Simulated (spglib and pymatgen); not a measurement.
Space group I4/mmm (No. 139); a = 8.885 Å, b = 8.885 Å, c = 5.052 Å, α = 90.00°, β = 90.00°, γ = 90.00°

```tsv
atom	site	symmetry	x	y	z
Tm	2a	4/mmm	0.0000	0.0000	0.0000
Al	8j	m2m.	0.0000	0.2212	0.5000
Al	8i	m2m.	0.0000	0.3356	0.0000
Cr	8f	..2/m	0.2500	0.2500	0.2500
```

Task: Expand the sites to the full conventional cell.

Result: 26 atoms, in fractional coordinates:

| atom | x | y | z |
|---|---|---|---|
| Tm | 0.0000 | 0.0000 | 0.0000 |
| Tm | 0.5000 | 0.5000 | 0.5000 |
| Al | 0.0000 | 0.2212 | 0.5000 |
| Al | 0.0000 | 0.7788 | 0.5000 |
| Al | 0.2212 | 0.0000 | 0.5000 |
| Al | 0.2788 | 0.5000 | 0.0000 |
| Al | 0.5000 | 0.2788 | 0.0000 |
| Al | 0.5000 | 0.7212 | 0.0000 |
| Al | 0.7212 | 0.5000 | 0.0000 |
| Al | 0.7788 | 0.0000 | 0.5000 |
| Al | 0.0000 | 0.3356 | 0.0000 |
| Al | 0.0000 | 0.6644 | 0.0000 |
| Al | 0.1644 | 0.5000 | 0.5000 |
| Al | 0.3356 | 0.0000 | 0.0000 |
| Al | 0.5000 | 0.1644 | 0.5000 |
| Al | 0.5000 | 0.8356 | 0.5000 |
| Al | 0.6644 | 0.0000 | 0.0000 |
| Al | 0.8356 | 0.5000 | 0.5000 |
| Cr | 0.2500 | 0.2500 | 0.2500 |
| Cr | 0.2500 | 0.2500 | 0.7500 |
| Cr | 0.2500 | 0.7500 | 0.2500 |
| Cr | 0.2500 | 0.7500 | 0.7500 |
| Cr | 0.7500 | 0.2500 | 0.2500 |
| Cr | 0.7500 | 0.2500 | 0.7500 |
| Cr | 0.7500 | 0.7500 | 0.2500 |
| Cr | 0.7500 | 0.7500 | 0.7500 |

Structure: Materials Project mp-972121, relaxed with DFT. By spglib and pymatgen, symprec 0.01 Å.
